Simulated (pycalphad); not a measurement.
All values are pycalphad results on the COST 507 light-alloy database (1999) (1 atm), not direct measurements. The database dates from 1999; later assessments differ in places, in temperatures and in the compounds included. Phase fractions are per mole of atoms. Kinetics are ignored, which matters at the lower temperatures.

Q: Give the equilibrium state of Cu-79.96Zn (wt.%) at 617 °C.

A: bcc, fraction 0.717, with 77.0 Zn wt.%; liquid, fraction 0.283, with 87.4 Zn wt.%.

Q: Give the equilibrium state of Cu-79.96Zn (wt.%) at 77 °C.

A: hcp, fraction 0.935, with 81.0 Zn wt.%; CUZN_GAMMA, fraction 0.065, with 65.0 Zn wt.%.

Database names, with the compositions (at.%) that they take in these runs: CUZN_GAMMA: Zn 64-66 Cu 34-36. In Cu-Zn the hcp model also describes the ε phase near CuZn₄.
